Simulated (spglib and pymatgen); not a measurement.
**Nd2In3Cu: one structure**

Consider the following.

```
Nd2In3Cu
1.0
    4.80676     0.00000     0.00000
   -2.40338     4.16278     0.00000
    0.00000     0.00000     7.72980
Nd In Cu
2 3 1
Cartesian
  0.00000   2.77518   5.60526
  0.00000   2.77518   2.03572
  2.40338   1.38759   3.73550
  2.40338   1.38759   0.38433
  0.00000   0.00000   7.24947
  0.00000   0.00000   4.17904
```

Task: Reduce this cell to its standard setting and name the space group.

Result: Trigonal, point group 3m, Pearson symbol hP6; the primitive cell holds 6 atoms. Sites, in one of the equivalent choices of origin:

Space group P3m1 (No. 156); a = b = 4.807 Å, c = 7.730 Å, α = β = 90.00°, γ = 120.00°

| atom | site | symmetry | x | y | z |
|---|---|---|---|---|---|
| Nd | 1b | 3m. | 0.3333 | 0.6667 | 0.7252 |
| Nd | 1b | 3m. | 0.3333 | 0.6667 | 0.2634 |
| In | 1c | 3m. | 0.6667 | 0.3333 | 0.4833 |
| In | 1c | 3m. | 0.6667 | 0.3333 | 0.0497 |
| In | 1a | 3m. | 0.0000 | 0.0000 | 0.9379 |
| Cu | 1a | 3m. | 0.0000 | 0.0000 | 0.5406 |

The structure is the DFT-relaxed one (GGA, GGA+U or r2SCAN) of Materials Project entry mp-1220595. By spglib and pymatgen, symprec 0.01 Å.
